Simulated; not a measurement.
Reaction (SMILES): Br[SiH](Br)Br -> Br[Si](Br)Br + H atom (the H-Si bond at the site shown breaks; other sites are not compared here)
Geometries: B3LYP-D3(BJ)/def2-TZVP minima from the program.

Quantity: bond dissociation energy (electronic energy difference), in kcal/mol. Valence correlation only, unless marked. Open shells are spin-unrestricted. No spin-orbit coupling. Frozen are the shells of the preceding noble gas and the d and f shells that filled before the atom's block. No relativistic terms. CBS(X,Y): correlation extrapolated as X^-3; Hartree-Fock from the larger set.

```
level                             program  bond dissociation energy (kcal/mol)
-------------------------  --------------  -----------------------------------
r2SCANh/def2-TZVPD                unnamed                                 87.7
r2SCAN0-D4/def2-TZVPD     unnamed + dftd4                                 88.5
LC-wPBE-D3(BJ)/def2-TZVPD  unnamed + dftd3                                 90.4
LC-wPBE-D4/def2-TZVPD     unnamed + dftd4                                 90.4
```

Problem. What does CCSD(T)/CBS(def2-TZVPPD,def2-QZVPPD) give?

Solution. 93.9 kcal/mol, so LC-wPBE-D4/def2-TZVPD differs from it by -3.5 kcal/mol.
